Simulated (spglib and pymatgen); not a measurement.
The cell below is in an arbitrary setting: basis, origin, orientation and order of atoms are not standard.

```yaml
crystal:
  lattice:
    - [4.96969, 3.22518, -0.85245]
    - [-2.40866, -3.78011, -4.52895]
    - [4.56709, 3.20375, -9.58549]
  atoms:
    - { symbol: Ba, position: [0.44142, 0.37960, 0.07961] }
    - { symbol: Si, position: [0.68244, 0.00011, 0.07961] }
    - { symbol: Si, position: [0.20040, 0.75909, 0.07961] }
    - { symbol: Zn, position: [0.94142, 0.12960, 0.57961] }
    - { symbol: Zn, position: [0.94142, 0.62960, 0.57961] }
```

**Question.** Find the space group, the conventional cell and the occupied Wyckoff positions.

**Answer.** Tetragonal, point group 4/mmm, Pearson symbol tI10; the primitive cell holds 5 atoms. Sites, in one of the equivalent choices of origin:

Space group I4/mmm (No. 139); a = b = 4.5057 Å, c = 10.1342 Å, α = β = γ = 90.00°

```csv
atom,site,symmetry,x,y,z
Ba,2a,4/mmm,0.0000,0.0000,0.0000
Zn,4d,-4m2,0.0000,0.5000,0.2500
Si,4e,4mm,0.0000,0.0000,0.3795
```

Coordinates from mp-1070267 of the Materials Project (computed, not measured). (spglib and pymatgen; tolerance 0.01 Å.)
